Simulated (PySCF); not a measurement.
FSi, charge +1, singlet, geometry from GFN2-xTB (a state made from the parent by changing its charge); PySCF with MP2/STO-3G.

Here is a job for PySCF.
```python
from pyscf import gto, scf, mp

mol = gto.Mole()
mol.atom = '''
    Si   -0.00000000   -0.00000000   -0.60522188
    F     0.00000000    0.00000000    0.94145625
'''
mol.basis = 'sto-3g'
mol.charge = 1
mol.verbose = 4
mol.build()

mf = scf.RHF(mol)
mf.kernel()

pt = mp.MP2(mf, frozen=6)
pt.kernel()
print('E(MP2) = %.10f' % pt.e_tot)
```

Write the output that PySCF gives for this input, abridged.


```
PySCF version 2.14.0

[INPUT] verbose = 4
[INPUT] num. atoms = 2
[INPUT] num. electrons = 22
[INPUT] charge = 1
[INPUT] spin (= nelec alpha-beta = 2S) = 0
[INPUT] symmetry False subgroup None
[INPUT] Mole.unit = angstrom
[INPUT] Symbol           X                Y                Z      unit          X                Y                Z       unit  Magmom
[INPUT]  1 Si     0.000000000000   0.000000000000  -0.605221880000 AA    0.000000000000   0.000000000000  -1.143703597794 Bohr   0.0
[INPUT]  2 F      0.000000000000   0.000000000000   0.941456250000 AA    0.000000000000   0.000000000000   1.779094470760 Bohr   0.0

nuclear repulsion = 43.1093756888642
number of shells = 8
number of NR pGTOs = 42
number of NR cGTOs = 14
basis = sto-3g
ecp = {}

******** <class 'pyscf.scf.hf.RHF'> ********
method = RHF
initial guess = minao
damping factor = 0
level_shift factor = 0
DIIS = <class 'pyscf.scf.diis.CDIIS'>
diis_start_cycle = 1
diis_space = 8
diis_damp = 0
SCF conv_tol = 1e-09
SCF conv_tol_grad = None
SCF max_cycles = 50
direct_scf = True
direct_scf_tol = 1e-13
Set gradient conv threshold to 3.16228e-05
Initial guess from minao.
init E= -383.274813047842
  HOMO = -0.364944252736069  LUMO = 0.0814010832213258  gap/eV = 12.14568
cycle= 1 E= -383.374809991933  delta_E= -0.1  |g|= 0.367  |ddm|= 1.72
  HOMO = -0.641729140421336  LUMO = -0.133523646979615  gap/eV = 13.82898
cycle= 2 E= -383.421648067156  delta_E= -0.0468  |g|= 0.262  |ddm|= 0.983
  HOMO = -0.683464340450328  LUMO = -0.118277666820465  gap/eV = 15.37951
cycle= 3 E= -383.44543336474  delta_E= -0.0238  |g|= 0.0151  |ddm|= 0.328
  HOMO = -0.682791427297723  LUMO = -0.114466157896374  gap/eV = 15.46492
cycle= 4 E= -383.445635688545  delta_E= -0.000202  |g|= 0.00504  |ddm|= 0.0441
  HOMO = -0.681773005558427  LUMO = -0.115248543128134  gap/eV = 15.41592
cycle= 5 E= -383.445661532241  delta_E= -2.58e-05  |g|= 0.00185  |ddm|= 0.0152
  HOMO = -0.681466068492761  LUMO = -0.115321058778875  gap/eV = 15.40559
cycle= 6 E= -383.445664622594  delta_E= -3.09e-06  |g|= 6.76e-05  |ddm|= 0.00724
  HOMO = -0.681485984859737  LUMO = -0.115298210246388  gap/eV = 15.40675
cycle= 7 E= -383.445664627473  delta_E= -4.88e-09  |g|= 3.43e-06  |ddm|= 0.000289
  HOMO = -0.681485717983141  LUMO = -0.115298013236605  gap/eV = 15.40675
cycle= 8 E= -383.44566462748  delta_E= -6.42e-12  |g|= 4.42e-07  |ddm|= 9.44e-06
  HOMO = -0.681485759991275  LUMO = -0.115297868988025  gap/eV = 15.40676
Extra cycle  E= -383.445664627479  delta_E= 1.14e-13  |g|= 2e-07  |ddm|= 9.21e-07
converged SCF energy = -383.445664627479

******** <class 'pyscf.mp.mp2.RMP2'> ********
nocc = 5, nmo = 8
frozen orbitals 6
E(RMP2) = -383.514139377125  E_corr = -0.0684747496459417
E(SCS-RMP2) = -383.513812183448  E_corr = -0.068147555968903
E_corr(same-spin) = -0.0161793964687235
E_corr(oppo-spin) = -0.0522953531772182
E(MP2) = -383.5141393771
```
